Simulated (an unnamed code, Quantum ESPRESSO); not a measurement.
# Bi2Te3 quintuple layer, 1 layer: the dipole at a withheld member of a series

Method. Quantum ESPRESSO 7.5, PBE, PseudoDojo fully relativistic norm-conserving. Cell and atoms are relaxed without a field with a D3(BJ) correction and then held. Sawtooth field with dipole correction, 17 Å of vacuum in the starting cell, Fermi-Dirac smearing of 0.002 Ry; bands along a path at each field. Spin-orbit coupling with fully relativistic files. The series steps the field along the normal.

```tsv
field along the normal	dipole (e Å)
0 V/Å	0.000
0.1 V/Å	0.091
0.2 V/Å	0.182
0.3 V/Å	0.273
```

One more run was made and is withheld. What is the dipole at 0.4 V/Å?

By hand: The rows at 0.2 V/Å and 0.3 V/Å give a slope of (0.273 − (0.182))/(0.3 − (0.2)) = 0.91, so a straight line gives 0.364 e Å. A parabola through these and the row at 0.1 V/Å gives 0.364 e Å.

**Check.** 0.364 e Å. The line misses by 0.000 and the parabola by 0.000 e Å. Both misses are under 5 % of the step from the nearer row.

Caveats: Ions are held; semilocal gaps are too small; in strong fields empty levels can belong to the vacuum; one stacking. Members without a usable value, or on the other side of zero field or charge, are not listed.

Wall times in the study that this comes from, which may hold more runs than are used here (Bi2Te3, 5 atoms), all on 8 MPI ranks of Arm Neoverse V2, shared host:

| program | run | level | k-mesh | cutoff | runs | wall time |
| --- | --- | --- | --- | --- | --- | --- |
| Quantum ESPRESSO's pw.x | SCF | PBE, spin-orbit | 6×6×1 | 68 Ry | 7 | 5.5 to 7.8 min each |
| Quantum ESPRESSO's pp.x | post-processing | PBE | – | – | 7 | 0.89 s each |
| Quantum ESPRESSO's pw.x | bands at fixed density | PBE, spin-orbit | – | 68 Ry | 7 | 3.3 to 3.4 min each |

Each time is that of one step. Some steps read the files of earlier runs, which need not all be listed here.

[Logs are printed without paths, hosts, clocks, repeated set-up lines and the standing remarks that a program may print on its own settings, such as how far it seeks lower states.]
